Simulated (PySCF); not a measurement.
Gas-phase reaction: SnI4 + 2 O = SnO2 + 2 I2

Computed with PySCF and rigid-rotor harmonic-oscillator thermochemistry at 1 bar. † marks an energy on the PBE0/def2-TZVP geometry and frequencies. MP2 and CCSD(T) freeze the core. Open shells (unrestricted): O (multiplicity 3, electronic degeneracy 9); the rest are closed-shell singlets. Spin-orbit splitting is ignored; it lowers the true energy and changes the entropy of O. I, Sn: scalar-relativistic def2 core potential, no spin-orbit coupling. SnO2: computed as isolated molecules; such fragments, hydroxides, amides, oligomers or adducts are transient or little studied in the gas. MP2 isn't extrapolated to the basis-set limit; its ΔH°(298 K) is -115.0 kJ in def2-SVP and -236.7 kJ in def2-TZVPP. CCSD(T) isn't extrapolated to the basis-set limit. The harmonic model lacks anharmonicity and excited electronic states, which grow with temperature; levels with a mode under 35 cm⁻¹ are left out. Soft modes under 120 cm⁻¹ make the harmonic entropy rough for SnI4. Warning, large T1 diagnostic: SnO2 (CCSD(T)/def2-SVP†).

ΔH° and ΔS° at 298 K: CCSD(T)/def2-SVP† -61 kJ, 5 J/K; MP2/def2-SVP† -115 kJ, 5 J/K; PBE/def2-TZVP† -338 kJ, 5 J/K; PBE0/def2-QZVP† -194 kJ, 5 J/K; r2SCAN/def2-TZVP† -217 kJ, 5 J/K.

Question: With the heat capacities included, give log10 K (1 bar) at 800, 1000, 1800, 2000, 2500 K from CCSD(T)/def2-SVP†, MP2/def2-SVP†, PBE/def2-TZVP†, PBE0/def2-QZVP†, r2SCAN/def2-TZVP†.

Answer: 
```
T (K)  CCSD(T)/def2-SVP†  MP2/def2-SVP†  PBE/def2-TZVP†  PBE0/def2-QZVP†  r2SCAN/def2-TZVP†
-----  -----------------  -------------  --------------  ---------------  -----------------
800                  3.9            7.4            21.9             12.6               14.0
1000                 2.9            5.7            17.4              9.9               11.1
1800                 1.1            2.7             9.1              5.0                5.6
2000                 0.9            2.3             8.1              4.3                4.9
2500                 0.4            1.5             6.2              3.2                3.6
```
